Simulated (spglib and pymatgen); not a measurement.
Total pair distribution g(r) of the ideal crystal, all pairs weighted alike, broadened by a Gaussian of σ = 0.08 Å:

```
r (Å) | g(r)
      2.3 |  0.00
      2.4 |  0.03
      2.5 | ##### 0.64
      2.6 | ######################### 2.97
      2.7 | ############################## 3.64
      2.8 | ################## 2.19
      2.9 | ################### 2.29
      3.0 | ############## 1.75
      3.1 | #### 0.51
      3.2 | #### 0.47
      3.3 | ############# 1.59
      3.4 | ############## 1.64
      3.5 | ####### 0.90
      3.6 | ########## 1.16
      3.7 | ######## 0.96
      3.8 | ### 0.31
      3.9 | #### 0.49
      4.0 | ### 0.39
      4.1 | # 0.07
      4.2 | # 0.08
      4.3 | #### 0.52
      4.4 | ########### 1.29
      4.5 | ################ 1.96
      4.6 | ############## 1.68
      4.7 | ######## 1.02
      4.8 | ######### 1.08
      4.9 | ######### 1.15
      5.0 | ######### 1.05
      5.1 | ########## 1.26
      5.2 | ######## 1.00
      5.3 | ##### 0.66
      5.4 | ##### 0.65
      5.5 | ###### 0.75
      5.6 | ####### 0.82
      5.7 | ######### 1.09
      5.8 | ######## 0.99
      5.9 | ######## 0.93
      6.0 | ########## 1.18
```

Problem. Which structure gives this pair distribution?
A. Yb(SiAu)2, I4/mmm (No. 139), a = b = 4.3682 Å, c = 10.0106 Å, α = β = γ = 90.00°
B. YbGa7Au3, R-3c, hexagonal axes (No. 167), a = b = 8.2597 Å, c = 21.3569 Å, α = β = 90.00°, γ = 120.00°
C. Yb(AlGa)2, I4/mmm (No. 139), a = b = 4.2551 Å, c = 10.9283 Å, α = β = γ = 90.00°
D. YbGaNi, Pnma (No. 62), a = 6.9266 Å, b = 4.1812 Å, c = 7.3271 Å, α = β = γ = 90.00°

Solution. B, YbGa7Au3, R-3c, hexagonal axes (No. 167), a = b = 8.2597 Å, c = 21.3569 Å, α = β = 90.00°, γ = 120.00°

Other candidates: YbGaNi, DFT-relaxed, Materials Project mp-1095431; Yb(SiAu)2, DFT-relaxed, Materials Project mp-16251; Yb(AlGa)2, DFT-relaxed, Materials Project mp-573498.

Structure: Materials Project mp-17668, relaxed with DFT. Analysis: spglib and pymatgen, 0.01 Å.
